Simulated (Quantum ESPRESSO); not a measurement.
## Quantum ESPRESSO run on NbAs (I4_1md, 4 atoms in the cell): self-consistent single point

Computed with PBE, GBRV 1.5 ultrasoft (PBE) pseudopotentials (plane waves; Quantum ESPRESSO).

The input file:

```fortran
&CONTROL
  calculation = 'scf'
  prefix = 'run'
  outdir = './out'
  pseudo_dir = './'
  tprnfor = .true.
  tstress = .true.
/
&SYSTEM
  ibrav = 7
  celldm(1) = 6.45713370
  celldm(3) = 3.4068729938
  nat = 4
  ntyp = 2
  ecutwfc = 40
  ecutrho = 320
  occupations = 'smearing'
  smearing = 'gaussian'
  degauss = 0.0073499
/
&ELECTRONS
  conv_thr = 1e-10
  mixing_beta = 0.3
/
ATOMIC_SPECIES
Nb    92.9064  nb_pbe_v1.uspp.F.UPF
As    74.9216  as_pbe_v1.uspp.F.UPF
ATOMIC_POSITIONS {crystal}
Nb    0.00000000    0.74972000    0.74972000
Nb   -0.50000000    0.99972000    0.49972000
As    0.00000000    0.16728000    0.16728000
As   -0.50000000    0.41728000    0.91728000
K_POINTS {automatic}
8 8 8  0 0 0
```

Output (repeated stretches shortened):

```
     G-vector sticks info
     --------------------
     sticks:   dense  smooth     PW     G-vecs:    dense   smooth      PW
     Sum        1883     927    337                44323    15577    3355

     bravais-lattice index     =            7
     lattice parameter (alat)  =       6.4571  a.u.
     unit-cell volume          =     458.6119 (a.u.)^3
     number of atoms/cell      =            4
     number of atomic types    =            2
     number of electrons       =        36.00
     number of Kohn-Sham states=           22
     kinetic-energy cutoff     =      40.0000  Ry
     charge density cutoff     =     320.0000  Ry
     scf convergence threshold =      1.0E-10
     mixing beta               =       0.3000
     number of iterations used =            8  plain     mixing
     Exchange-correlation= SLA  PW   PBE  PBE
                           (   1   4   3   4   0   0   0)

     crystal axes: (cart. coord. in units of alat)
               a(1) = (   0.500000  -0.500000   1.703436 )
               a(2) = (   0.500000   0.500000   1.703436 )
               a(3) = (  -0.500000  -0.500000   1.703436 )

     reciprocal axes: (cart. coord. in units 2 pi/alat)
               b(1) = (  1.000000 -1.000000  0.000000 )
               b(2) = (  0.000000  1.000000  0.293524 )
               b(3) = ( -1.000000  0.000000  0.293524 )

     ./nb_pbe_v1.uspp.F.UPF
     Pseudo is Ultrasoft + core correction, Zval = 13.0
     Using radial grid of  887 points,  6 beta functions with:
     Q(r) pseudized with  6 coefficients,  rinner =    1.000   1.000   1.000
                                                       1.000   1.000

     ./as_pbe_v1.uspp.F.UPF
     Pseudo is Ultrasoft + core correction, Zval =  5.0
     Using radial grid of  875 points,  6 beta functions with:
     Q(r) pseudized with  8 coefficients,  rinner =    1.300   1.300   1.300
                                                       1.300   1.300

     atomic species   valence    mass     pseudopotential
     Nb               13.00    92.90640     Nb( 1.00)
     As                5.00    74.92160     As( 1.00)

      8 Sym. Ops. (no inversion) found ( 4 have fractional translation)

   Cartesian axes

     site n.     atom                  positions (alat units)
         1        Nb     tau(   1) = (   0.0000000   0.0000000   2.5542008  )
         2        Nb     tau(   2) = (   0.0000000   0.5000000   1.7024826  )
         3        As     tau(   3) = (   0.0000000   0.0000000   0.5699017  )
         4        As     tau(   4) = (  -0.5000000   0.0000000   1.4216200  )

     number of k points=    59  Gaussian smearing, width (Ry)=  0.0073
                       cart. coord. in units 2pi/alat
        k(    1) = (   0.0000000   0.0000000   0.0000000), wk =   0.0039062
        k(    2) = (  -0.1250000   0.0000000   0.0366905), wk =   0.0312500
        k(    3) = (  -0.2500000   0.0000000   0.0733811), wk =   0.0312500
   [... 56 lines left out ...]

     Dense  grid:    44323 G-vectors     FFT dimensions: (  72,  72,  72)

     Smooth grid:    15577 G-vectors     FFT dimensions: (  48,  48,  48)

     Initial potential from superposition of free atoms

     starting charge      35.9940, renormalised to      36.0000

     Self-consistent Calculation

     iteration #  1     ecut=    40.00 Ry     beta= 0.30
     Davidson diagonalization with overlap
     ethr =  1.00E-02,  avg # of iterations =  2.0

     total energy              =    -316.54457346 Ry
     estimated scf accuracy    <       0.42938201 Ry

     iteration #  2     ecut=    40.00 Ry     beta= 0.30
     Davidson diagonalization with overlap
     ethr =  1.19E-03,  avg # of iterations =  2.3

     total energy              =    -316.59010163 Ry
     estimated scf accuracy    <       0.04300727 Ry

     iteration #  3     ecut=    40.00 Ry     beta= 0.30
     Davidson diagonalization with overlap
     ethr =  1.19E-04,  avg # of iterations =  4.1

     total energy              =    -316.59622812 Ry
     estimated scf accuracy    <       0.01641740 Ry

   [... 8 blocks of this kind left out ...]

     iteration # 12     ecut=    40.00 Ry     beta= 0.30
     Davidson diagonalization with overlap
     ethr =  2.54E-10,  avg # of iterations =  2.1

     total energy              =    -316.60247573 Ry
     estimated scf accuracy    <       0.00000001 Ry

     iteration # 13     ecut=    40.00 Ry     beta= 0.30
     Davidson diagonalization with overlap
     ethr =  3.95E-11,  avg # of iterations =  4.0

     End of self-consistent calculation

          k = 0.0000 0.0000 0.0000 (  1963 PWs)   bands (ev):

   -40.1954 -40.1644 -16.4474 -16.3149 -16.3149 -16.1593 -16.1593 -16.1132
     1.5237   3.8394   8.5801  11.9578  12.6613  12.6613  12.7515  13.1133
    13.5088  13.5088  15.6413  16.2377  17.3864  18.0122

          k =-0.1250 0.0000 0.0367 (  1957 PWs)   bands (ev):

   -40.1925 -40.1633 -16.4364 -16.3480 -16.3117 -16.1926 -16.1553 -16.1156
     1.7392   3.8698   8.7365  11.5888  12.2213  12.5008  12.8756  13.0762
    13.4245  13.7140  15.4221  15.9764  17.0431  17.7499

   [... 57 blocks of this kind left out ...]

     the Fermi energy is    14.8882 ev

!    total energy              =    -316.60247573 Ry
     estimated scf accuracy    <          5.0E-11 Ry
     smearing contrib. (-TS)   =      -0.00039575 Ry
     internal energy E=F+TS    =    -316.60207998 Ry

     The total energy is F=E-TS. E is the sum of the following terms:
     one-electron contribution =     -45.93367507 Ry
     hartree contribution      =      41.29094265 Ry
     xc contribution           =    -100.41951897 Ry
     ewald contribution        =    -211.53982859 Ry

     convergence has been achieved in  13 iterations

     Forces acting on atoms (cartesian axes, Ry/au):

     atom    1 type  1   force =     0.00000000    0.00000000   -0.00221196
     atom    2 type  1   force =     0.00000000    0.00000000   -0.00221196
     atom    3 type  2   force =     0.00000000    0.00000000    0.00221196
     atom    4 type  2   force =     0.00000000    0.00000000    0.00221196

     Total force =     0.004424     Total SCF correction =     0.000000

          total   stress  (Ry/bohr**3)                   (kbar)     P=       83.30
   0.00060980   0.00000000   0.00000000           89.70        0.00        0.00
   0.00000000   0.00060980  -0.00000000            0.00       89.70       -0.00
   0.00000000  -0.00000000   0.00047927            0.00       -0.00       70.50

   JOB DONE.
```

The run converged in 13 iterations.

The starting cell comes from a database of computed structures (which also holds hypothetical and non-ambient phases and stackings), without a prior relaxation at this level. Its lattice was rescaled by a random factor within 2.5 % of one. Spin polarisation is off. With a pressure of about 8 GPa the cell is away from its equilibrium volume at this level.

Cost on one core of a shared machine: roughly 2 min.
